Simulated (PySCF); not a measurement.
Gas-phase reaction: 2 CH2Cl2 + 4 H → 4 HCl + C2H4

Computed with PySCF (xtb for GFN2) and rigid-rotor harmonic-oscillator thermochemistry at 1 bar. 'Table' is the NASA 1993 thermochemical table (part measured, part estimated). † marks an energy on the PBE0/def2-TZVP geometry and frequencies; other levels use their own. CCSD(T) freezes the core. 6-31G* has spherical d functions here. Open shells (unrestricted): H (multiplicity 2); the rest are closed-shell singlets. GFN2 has no spin-polarisation term. B3LYP is the form with VWN-RPA correlation. CCSD(T) isn't extrapolated to the basis-set limit; its ΔH°(298 K) is -989.9 kJ in def2-SVP and -1003.6 kJ in def2-TZVPP. The harmonic model lacks anharmonicity and excited electronic states, which grow with temperature; levels with a mode under 35 cm⁻¹ are left out.

```
level               ΔH°(298 K), kJ  minus table  ΔG°(800 K), kJ
------------------  --------------  -----------  --------------
table                       -997.9            -          -962.1
B3LYP/6-31G*                -941.2         56.7          -904.7
B3LYP/def2-TZVP†           -1007.5         -9.6          -971.7
CCSD(T)/def2-SVP†           -989.9          8.0          -954.1
GFN2-xTB                   -1051.1        -53.2         -1011.3
PBE/def2-SVP                -915.8         82.1          -879.0
PBE0/def2-QZVP†             -946.9         51.0          -911.1
PBE0/def2-TZVP              -933.4         64.5          -897.6
ωB97M-V/def2-TZVP†          -972.8         25.1          -937.0
```
